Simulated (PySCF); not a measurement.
C₅H₆O₂, SMILES C=CO[C@@H]1C=CO1. The structure is a stationary point at ωB97X-D3(BJ)/def2-SVP. The structure was generated by enumeration; whether it is a known compound was not checked. The values are those of a single conformer.

Give the equilibrium geometry at ωB97X-D3(BJ)/def2-SVP (PySCF confirms it by a frequency run) as Cartesian coordinates in Å. (An estimate is asked for; the answer gives what the named calculation found.)

One answer among several that fit: 
```xyz
13

C     -2.2908     0.0026     0.6685
C     -1.6375     1.0274     0.1180
O     -0.3111     1.0768    -0.2032
C      0.5062     0.1081     0.3297
C      1.9486     0.1261    -0.1159
C      1.7136    -1.0903    -0.6229
O      0.3740    -1.2081    -0.3175
H     -1.8162    -0.9585     0.8778
H     -3.3546     0.1139     0.8873
H     -2.1248     1.9705    -0.1464
H      0.3165    -0.0252     1.4099
H      2.7844     0.8124    -0.0118
H      2.2503    -1.9057    -1.1148
```
